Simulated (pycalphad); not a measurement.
**Effect of Sn content in Al-Sn-Zn**

Computed with pycalphad from the COST 507 light-alloy database (1999), at 1 atm. The data set is of 1999 and partly superseded. Amounts are mole fractions of atoms.

| alloy | liquidus (K) | first solid | solidus (K) | phases at 480 K |
|---|---|---|---|---|
| Al-12.05Sn-4.956Zn (wt.%) | 907 | fcc | 487 | fcc 0.97, bct (Sn) 0.03 |
| Al-22.08Sn-4.533Zn (wt.%) | 893 | fcc | 486 | fcc 0.94, bct (Sn) 0.06 |
| Al-30.52Sn-4.176Zn (wt.%) | 883 | fcc | 486 | fcc 0.91, bct (Sn) 0.09 |
| Al-37.72Sn-3.872Zn (wt.%) | 875 | fcc | 485 | fcc 0.87, bct (Sn) 0.13 |
| Al-58.41Sn-2.998Zn (wt.%) | … | fcc | … | … |

### Question
Fill in the missing entries.

### Answer

- Al-58.41Sn-2.998Zn (wt.%), liquidus (K): 859
- Al-58.41Sn-2.998Zn (wt.%), solidus (K): 483
- Al-58.41Sn-2.998Zn (wt.%), phases at 480 K: fcc 0.75, bct (Sn) 0.25
